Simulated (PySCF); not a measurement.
Gas-phase reaction: 2 C₆H₆ + 3 CH₃OH = 3 CH₃CHO (ethanal) + 3 C₃H₄ (propyne)

Computed with PySCF and rigid-rotor harmonic-oscillator thermochemistry at 1 bar. 'Table' is the NASA 1993 thermochemical table (part measured, part estimated). † marks an energy on the PBE0/def2-TZVP geometry and frequencies; other levels use their own. All species are closed-shell singlets.

ωB97M-V/def2-TZVP† gives ΔH°(298 K) = 491.8 kJ.

Problem. What does PBE/def2-SVP give, and where does the table lie?

Solution. PBE/def2-SVP: 519.0 kJ. Table: 492.0 kJ.
